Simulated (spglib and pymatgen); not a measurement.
Simulated powder pattern, Co Kα, λ = 1.79026 Å (kinematic, ideal powder, no thermal factors, no anomalous dispersion; the 14 strongest lines at most, above 1 %, up to 2θ = 90°):

```csv
2θ (°),I/Imax (%)
10.53,60
29.58,100
32.72,30
32.86,100
33.91,29
38.24,10
41.57,15
48.12,13
52.26,15
53.88,20
54.68,22
60.46,12
61.95,13
68.89,10
```

Pick the candidate that matches the pattern.
A. CsTm(MoO4)2, P2/c (No. 13), a = 9.7601 Å, b = 5.0448 Å, c = 8.1343 Å, α = γ = 90.00°, β = 92.01°
B. CsGd(MoO4)2, Pccm (No. 49), a = 5.1086 Å, b = 9.6795 Å, c = 8.3737 Å, α = β = γ = 90.00°
C. CsNd(MoO4)2, P2/c (No. 13), a = 9.9511 Å, b = 5.1751 Å, c = 8.5220 Å, α = γ = 90.00°, β = 91.77°
D. CsTb(MoO4)2, Pccm (No. 49), a = 5.1165 Å, b = 9.7243 Å, c = 8.4147 Å, α = β = γ = 90.00°

A, CsTm(MoO4)2, P2/c (No. 13), a = 9.7601 Å, b = 5.0448 Å, c = 8.1343 Å, α = γ = 90.00°, β = 92.01°

Other candidates: CsGd(MoO4)2, DFT-relaxed, Materials Project mp-1213392; CsNd(MoO4)2, DFT-relaxed, Materials Project mp-1213270; CsTb(MoO4)2, DFT-relaxed, Materials Project mp-1213293.

Structure: Materials Project mp-1213346, relaxed with DFT. Analysis: spglib and pymatgen, 0.01 Å.
